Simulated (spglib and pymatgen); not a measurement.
```yaml
crystal:
  lattice:
    - [8.12441, 0.00000, 0.00000]
    - [0.00000, 6.86060, 0.00000]
    - [0.00000, 0.00000, 6.65035]
  atoms:
    - { symbol: Si, position: [0.00000, 0.67890, 0.00031] }
    - { symbol: Si, position: [0.50000, 0.32110, 0.50031] }
    - { symbol: Cu, position: [0.24745, 0.82381, 0.51139] }
    - { symbol: Cu, position: [0.25255, 0.17619, 0.01139] }
    - { symbol: Cu, position: [0.75255, 0.82381, 0.51139] }
    - { symbol: Cu, position: [0.74745, 0.17619, 0.01139] }
    - { symbol: Hg, position: [0.00000, 0.34905, 0.51383] }
    - { symbol: Hg, position: [0.50000, 0.65095, 0.01383] }
    - { symbol: Se, position: [0.00000, 0.34899, 0.91785] }
    - { symbol: Se, position: [0.50000, 0.65101, 0.41785] }
    - { symbol: Se, position: [0.22699, 0.84474, 0.87380] }
    - { symbol: Se, position: [0.27301, 0.15526, 0.37380] }
    - { symbol: Se, position: [0.77301, 0.84474, 0.87380] }
    - { symbol: Se, position: [0.72699, 0.15526, 0.37380] }
    - { symbol: Se, position: [0.00000, 0.70853, 0.35012] }
    - { symbol: Se, position: [0.50000, 0.29147, 0.85012] }
```

Problem. Find the space group, the conventional cell and the occupied Wyckoff positions.

Solution. Orthorhombic, point group mm2, Pearson symbol oP16; the primitive cell holds 16 atoms. Sites, in one of the equivalent choices of origin:

Space group Pmn2₁ (No. 31); a = 8.124 Å, b = 6.861 Å, c = 6.650 Å, α = β = γ = 90.00°

```csv
atom,site,symmetry,x,y,z
Si,2a,m..,0.0000,0.6789,0.0003
Cu,4b,1,0.2526,0.1762,0.0114
Hg,2a,m..,0.0000,0.3490,0.5138
Se,2a,m..,0.0000,0.3490,0.9179
Se,4b,1,0.2730,0.1553,0.3738
Se,2a,m..,0.0000,0.7085,0.3501
```

Structure: Materials Project mp-1212937, relaxed with DFT. (spglib and pymatgen; tolerance 0.01 Å.)
